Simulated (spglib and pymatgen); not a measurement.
Space group I-4 (No. 82); a = 6.1241 Å, b = 6.1241 Å, c = 12.1768 Å, α = 90.00°, β = 90.00°, γ = 90.00°

```
atom  site  symmetry       x       y       z
----  ----  --------  ------  ------  ------
Zn      2c      -4..  0.0000  0.5000  0.2500
Cu      2a      -4..  0.0000  0.0000  0.0000
Cu      2d      -4..  0.5000  0.0000  0.2500
Ge      2b      -4..  0.0000  0.0000  0.5000
Te      8g         1  0.2605  0.2508  0.3737
```

Q: List all atoms of the conventional cell.

A: 16 atoms, in fractional coordinates:

```csv
atom,x,y,z
Zn,0.0000,0.5000,0.2500
Zn,0.5000,0.0000,0.7500
Cu,0.0000,0.0000,0.0000
Cu,0.5000,0.5000,0.5000
Cu,0.0000,0.5000,0.7500
Cu,0.5000,0.0000,0.2500
Ge,0.0000,0.0000,0.5000
Ge,0.5000,0.5000,0.0000
Te,0.2395,0.2492,0.8737
Te,0.2492,0.7605,0.1263
Te,0.2508,0.7395,0.6263
Te,0.2605,0.2508,0.3737
Te,0.7395,0.7492,0.3737
Te,0.7492,0.2605,0.6263
Te,0.7508,0.2395,0.1263
Te,0.7605,0.7508,0.8737
```

Structure: Materials Project mp-1078420, relaxed with DFT. By spglib and pymatgen, symprec 0.01 Å.
